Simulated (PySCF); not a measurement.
Gas-phase reaction: AlH + HCl = AlH2Cl

Method: PySCF energies plus ideal-gas RRHO corrections (1 bar). † marks an energy on the PBE0/def2-TZVP geometry and frequencies. MP2 freezes the core. All species are closed-shell singlets. B3LYP is the form with VWN-RPA correlation. AlH2Cl: computed as isolated molecules; such fragments, hydroxides, amides, oligomers or adducts are transient or little studied in the gas. MP2 isn't extrapolated to the basis-set limit.

ωB97M-V/def2-TZVP† gives ΔH°(298 K) = -275 kJ.

Q: What do HF/def2-TZVP†, B3LYP/def2-TZVP†, MP2/def2-TZVPP† give?

A: HF/def2-TZVP†: -275 kJ; B3LYP/def2-TZVP†: -268 kJ; MP2/def2-TZVPP†: -288 kJ. For scale, ΔH°(298 K) is -275 kJ at this level, -290 kJ at ωB97X-V/def2-TZVP†, and runs from -442 to -256 kJ over the 20 levels computed.
